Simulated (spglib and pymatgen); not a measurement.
**TbAgSe₂ in I4₁md**

```cif
data_Ag4Se8Tb4
_chemical_formula_sum 'Tb4 Ag4 Se8'
_space_group_name_H-M_alt 'I41md'
_space_group_IT_number 109
_space_group_name_Hall 'I 4bw -2'
_cell_length_a 5.75087
_cell_length_b 5.75087
_cell_length_c 12.04943
_cell_angle_alpha 90.000
_cell_angle_beta 90.000
_cell_angle_gamma 90.000
loop_
_atom_site_label
_atom_site_type_symbol
_atom_site_symmetry_multiplicity
_atom_site_Wyckoff_symbol
_atom_site_fract_x
_atom_site_fract_y
_atom_site_fract_z
_atom_site_occupancy
Tb1 Tb 4 a 0.00000 0.00000 0.25898 1
Ag1 Ag 4 a 0.00000 0.00000 0.76358 1
Se1 Se 4 a 0.00000 0.00000 0.49886 1
Se2 Se 4 a 0.00000 0.00000 0.01858 1
```

Describe the stacking of atomic layers parallel to (110) and the surface mesh of an ideal cut.

Surface mesh 7.269 Å × 7.269 Å, angle 112.0°, area 49.00 Å². The stacking repeats (up to a lateral shift) every 4.066 Å. Layers (atoms within 0.1 Å grouped), per mesh:

| layer | height (Å) | atoms | formal charge | gap to next (Å) |
|---|---|---|---|---|
| 1 | 0.00 | Ag Se2 Tb | 0 | 2.03 |
| 2 | 2.03 | Ag Se2 Tb | 0 | 2.03 |

With formal charges Tb +3, Ag +1, Se -2: every layer is neutral, Tasker type I (non-polar).

Structure: Materials Project mp-979271, relaxed with DFT. (spglib and pymatgen; tolerance 0.01 Å.)
